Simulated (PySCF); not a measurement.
Gas-phase reaction: SiF2 + Si + 3 SiO(OH)2 → 2 SiF(OH)3 + Si3O3

Method: PySCF energies (xtb for GFN2) plus ideal-gas RRHO corrections (1 bar). † marks an energy on the PBE0/def2-TZVP geometry and frequencies; other levels use their own. CCSD(T) freezes the core. 6-31G* has spherical d functions here. Open shells (unrestricted): Si (multiplicity 3, electronic degeneracy 9); the rest are closed-shell singlets. GFN2 has no spin-polarisation term. Spin-orbit splitting is ignored; it lowers the true energy and changes the entropy of Si. B3LYP is the form with VWN-RPA correlation. No R ln 2 is added for the mirror-image form of SiF(OH)3. SiO(OH)2, SiF(OH)3, Si3O3: computed as isolated molecules; such fragments, hydroxides, amides, oligomers or adducts are transient or little studied in the gas. CCSD(T) isn't extrapolated to the basis-set limit; its ΔH°(298 K) is -958.2 kJ in def2-SVP and -967.9 kJ in def2-TZVPP. The harmonic model lacks anharmonicity and excited electronic states, which grow with temperature; levels with a mode under 35 cm⁻¹ are left out. Internal rotation in SiO(OH)2, SiF(OH)3 is treated as a harmonic vibration of one conformer, which makes the entropy rough. Soft modes under 120 cm⁻¹ make the harmonic entropy rough for Si3O3. Warning, point group unlike the PBE0 one: SiF(OH)3 (PBE/def2-SVP).

```
level                ΔE electronic, kJ  ΔH°(298 K), kJ  ΔS°(298 K), J/K  ΔG°(1800 K), kJ
-------------------  -----------------  --------------  ---------------  ---------------
B3LYP/def2-TZVP†                  -934            -930             -315             -399
BLYP/def2-TZVP†                   -869            -865             -315             -334
CCSD(T)/def2-TZVPP†               -972            -968             -315             -438
GFN2-xTB                          -686            -683             -327             -134
HF/6-31G*                         -949            -947             -303             -441
M06-2X/def2-TZVP†                -1041           -1036             -315             -506
PBE/def2-SVP                      -941            -936             -290             -452
PBE0/def2-QZVP†                   -960            -956             -315             -425
r2SCAN/def2-TZVP†                 -952            -947             -315             -417
ωB97M-V/def2-TZVP†               -1010           -1005             -315             -475
ωB97X-V/def2-TZVP†                -998            -993             -315             -463
```
ΔH° is lowest at M06-2X/def2-TZVP† and highest at GFN2-xTB. No reference value is set beside these.
